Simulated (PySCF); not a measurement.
Gas-phase reaction: 2 SiHF + 2 Si2H5 → 2 c-Si3H6 + F2

Computed with PySCF and rigid-rotor harmonic-oscillator thermochemistry at 1 bar. † marks an energy on the PBE0/def2-TZVP geometry and frequencies; other levels use their own. 6-31G* has spherical d functions here. Open shells (unrestricted): Si2H5 (multiplicity 2); the rest are closed-shell singlets. B3LYP is the form with VWN-RPA correlation. SiHF, Si2H5, c-Si3H6: computed as isolated molecules; such fragments, hydroxides, amides, oligomers or adducts are transient or little studied in the gas.

```tsv
level	ΔH°(298 K), kJ
B3LYP/6-31G*	370
BLYP/def2-TZVP†	(withheld)
HF/6-31G*	(withheld)
PBE0/def2-QZVP†	335
r2SCAN/def2-TZVP†	324
```

Question: Fill in the missing entries.

Answer: 
- BLYP/def2-TZVP†, ΔH°(298 K), kJ: 405
- HF/6-31G*, ΔH°(298 K), kJ: 550
